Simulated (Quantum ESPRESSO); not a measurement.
```
CsLiBr2
1.0
    5.18124     0.00000     0.00000
    0.00000     5.18124     0.00000
    0.00000     0.00000     9.93006
Cs Li Br
2 2 4
Direct
  0.00000   0.50000   0.29600
  0.50000   0.00000   0.70400
  0.50000   0.00000   0.08248
  0.00000   0.50000   0.91752
  0.00000   0.50000   0.66592
  0.50000   0.00000   0.33408
  0.00000   0.00000   0.00000
  0.50000   0.50000   0.00000
```
The cell was made here from a computed Materials Project entry: Cs1 and its equivalents moved by 0.04 Å along (0.00, 0.00, -1.00), space group kept. The parent is CsLiBr2 in P4/nmm; whether this form has been observed was not checked. Stability against distortions was not tested. The layers lie 3.3 Å apart; this gap hangs on dispersion, and neither it nor the stacking was checked against the measured crystal.

A lattice sum over point charges, one formal value an element (Cs +1, Li +1, Br -1), with no Sternheimer factor, costs far less than a self-consistent run. Taken along the main axis of each site's self-consistent tensor, it gives:

| site | V along that axis, point charges (a.u.) |
|---|---|
| Cs (atoms 1, 2) | 0.002 |
| Br1 (atoms 5, 6) | 0.011 |
| Br2 (atoms 7, 8) | -0.010 |

Q: How do the values of PBE PAW (JTH datasets; density from pw.x of a modified build of Quantum ESPRESSO, gradients reconstructed from it by a script) compare?

A: 
```json
[
 {"site": "Cs", "Vzz, PAW (a.u.)": "0.313", "PAW over point charges": "–"},
 {"site": "Br1", "Vzz, PAW (a.u.)": "0.464", "PAW over point charges": "42"},
 {"site": "Br2", "Vzz, PAW (a.u.)": "-0.314", "PAW over point charges": "30"}
]
```
  Cores are frozen. Against all-electron runs on small test molecules, this scheme's |Vzz| missed by −5 % on Br. Cs had no test against all-electron runs. Spin–orbit coupling is left out, a limit on Cs.
